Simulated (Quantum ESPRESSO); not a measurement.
Cs$_{2}$RbLuCl$_{6}$, space group Fm-3m (No. 225):

```xyz
10
Lattice="0.0000 5.7333 5.7333 5.7333 0.0000 5.7333 5.7333 5.7333 0.0000" Properties=species:S:1:pos:R:3 pbc="T T T"
Cs     8.6000     8.6000     8.6000
Cs     2.8667     2.8667     2.8667
Rb     5.7333     5.7333     5.7333
Lu     0.0000     0.0000     0.0000
Cl     2.5847     5.7333     5.7333
Cl     8.8820     5.7333     5.7333
Cl     5.7333     2.5847     5.7333
Cl     5.7333     8.8820     5.7333
Cl     5.7333     5.7333     2.5847
Cl     5.7333     5.7333     8.8820
```
The cell comes from the Materials Project (a computed structure). It is Cs2RbLuCl6 in Fm-3m; whether this form has been observed was not checked. Stability against distortions was not tested. Forces on the atoms reach 0.25 eV/Å at this level. The run has no spin polarisation.

```json
[
 {"site": "Cs", "Wyckoff letter": "c", "site symmetry": "-43m"},
 {"site": "Rb", "Wyckoff letter": "b", "site symmetry": "m-3m"},
 {"site": "Lu", "Wyckoff letter": "a", "site symmetry": "m-3m"},
 {"site": "Cl", "Wyckoff letter": "e", "site symmetry": "4mm"}
]
```

Cores are frozen. Against all-electron runs on small test molecules, this scheme's |Vzz| missed by −3 to −9 % on Cl.

Where does symmetry force the field gradient to vanish or to be axial, and what does the PAW reconstruction of the field gradient on a scalar-relativistic PBE ground state (a modified build of Quantum ESPRESSO, JTH datasets) give?


```tsv
site	by symmetry	Vzz (a.u.)	η_Q
Cs	vanishes (cubic site)	0	–
Rb	vanishes (cubic site)	0	–
Lu	vanishes (cubic site)	0	–
Cl	axial, η = 0 (an axis of order 3 or more)	0.389	0.00
```
